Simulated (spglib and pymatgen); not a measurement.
PrPIr in I4₁md

```cif
data_Ir4P4Pr4
_chemical_formula_sum 'Pr4 P4 Ir4'
_space_group_name_H-M_alt 'I41md'
_space_group_IT_number 109
_space_group_name_Hall 'I 4bw -2'
_cell_length_a 4.13850
_cell_length_b 4.13850
_cell_length_c 14.17644
_cell_angle_alpha 90.000
_cell_angle_beta 90.000
_cell_angle_gamma 90.000
loop_
_atom_site_label
_atom_site_type_symbol
_atom_site_symmetry_multiplicity
_atom_site_Wyckoff_symbol
_atom_site_fract_x
_atom_site_fract_y
_atom_site_fract_z
_atom_site_occupancy
Pr1 Pr 4 a 0.00000 0.00000 0.25086 1
P1 P 4 a 0.00000 0.00000 0.83016 1
Ir1 Ir 4 a 0.00000 0.00000 0.66200 1
```

**Question.** What layers does a cut along (101) meet, and what is the surface unit cell?

**Answer.** Surface mesh 4.138 Å × 7.669 Å, angle 105.7°, area 30.56 Å². The stacking repeats (up to a lateral shift) every 3.973 Å. Layers (atoms within 0.1 Å grouped), per mesh:

```csv
layer,height (Å),atoms,gap to next (Å)
1,0.00,Pr,0.64
2,0.64,Ir,0.67
3,1.31,P,0.33
4,1.63,Ir,0.67
5,2.30,P,0.68
6,2.98,Pr,0.99
```

Structure: Materials Project mp-12921, relaxed with DFT. By spglib and pymatgen, symprec 0.01 Å.
